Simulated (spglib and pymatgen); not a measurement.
Space group F-43m (No. 216); a = b = c = 7.746 Å, α = β = γ = 90.00°

```tsv
atom	site	symmetry	x	y	z
Zn	4c	-43m	0.2500	0.2500	0.2500
S	4a	-43m	0.0000	0.0000	0.0000
O	16e	.3m	0.1083	0.1083	0.1083
```

In the conventional cell, repeated periodically, the S atom at (0.0000, 0.0000, 0.0000) of the first cell is removed; no atom relaxes.

Question: What space group results, and how do the sites split?

Answer: Cubic, point group -43m (order 24, from 24), Pearson symbol cP23. Sites in one of the equivalent settings:

Space group P-43m (No. 215); a = b = c = 7.746 Å, α = β = γ = 90.00°

| atom | site | symmetry | x | y | z |
|---|---|---|---|---|---|
| Zn | 4e | .3m | 0.2500 | 0.2500 | 0.2500 |
| O | 4e | .3m | 0.1083 | 0.1083 | 0.1083 |
| O | 12i | ..m | 0.1083 | 0.3917 | 0.3917 |
| S | 3c | -42.m | 0.0000 | 0.5000 | 0.5000 |

The structure is the DFT-relaxed one (GGA, GGA+U or r2SCAN) of Materials Project entry mp-545756. By spglib and pymatgen, symprec 0.01 Å.
